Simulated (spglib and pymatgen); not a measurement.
# Zr$_{5}$Sb$_{3}$ in P6₃/mcm

Space group P6₃/mcm (No. 193); a = 8.495 Å, b = 8.495 Å, c = 5.781 Å, α = 90.00°, β = 90.00°, γ = 120.00°

| atom | site | symmetry | x | y | z |
|---|---|---|---|---|---|
| Zr | 6g | m2m | 0.2548 | 0.2548 | 0.7500 |
| Zr | 4d | 3.2 | 0.3333 | 0.6667 | 0.0000 |
| Sb | 6g | m2m | 0.3865 | 0.3865 | 0.2500 |

In the conventional cell, repeated periodically, the Zr atom at (0.3333, 0.6667, 0.0000) of the first cell is replaced by Sc; no atom relaxes.

Task: What space group results, and how do the sites split?

Result: Trigonal, point group 32 (order 6, from 24), Pearson symbol hP16. Sites in one of the equivalent settings:

Space group P312 (No. 149); a = b = 8.495 Å, c = 5.781 Å, α = β = 90.00°, γ = 120.00°

| atom | site | symmetry | x | y | z |
|---|---|---|---|---|---|
| Zr | 6l | 1 | 0.2548 | 0.2548 | 0.7500 |
| Sc | 1c | 3.2 | 0.3333 | 0.6667 | 0.0000 |
| Zr | 1e | 3.2 | 0.6667 | 0.3333 | 0.0000 |
| Zr | 1f | 3.2 | 0.6667 | 0.3333 | 0.5000 |
| Zr | 1d | 3.2 | 0.3333 | 0.6667 | 0.5000 |
| Sb | 6l | 1 | 0.3865 | 0.3865 | 0.2500 |

Coordinates from mp-2649 of the Materials Project (computed, not measured). Analysis: spglib and pymatgen, 0.01 Å.
